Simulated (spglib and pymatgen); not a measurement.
Space group P4₂/mnm (No. 136); a = b = 7.066 Å, c = 3.564 Å, α = β = γ = 90.00°

| atom | site | symmetry | x | y | z |
|---|---|---|---|---|---|
| Y | 2b | m.mm | 0.0000 | 0.0000 | 0.5000 |
| Ni | 8i | m.. | 0.0846 | 0.6626 | 0.0000 |
| P | 4f | m.2m | 0.2205 | 0.2205 | 0.0000 |

**Question.** Decompose the zone-centre vibrations into irreducible representations and say which are IR or Raman active.

**Answer.** Point group 4/mmm, 14 atoms in the primitive cell, 42 modes. Γ = 3A1g + 3A2g + 3B1g + 3B2g + 3Eg + A1u + 3A2u + 3B1u + B2u + 8Eu. Acoustic: A2u + Eu. IR active: 2A2u + 7Eu. Raman active: 3A1g + 3B1g + 3B2g + 3Eg. Silent: 3A2g + A1u + 3B1u + B2u. (Labels as in phonopy's character tables, standard setting.)

Coordinates from mp-1104054 of the Materials Project (computed, not measured). Analysis: spglib and pymatgen, 0.01 Å.
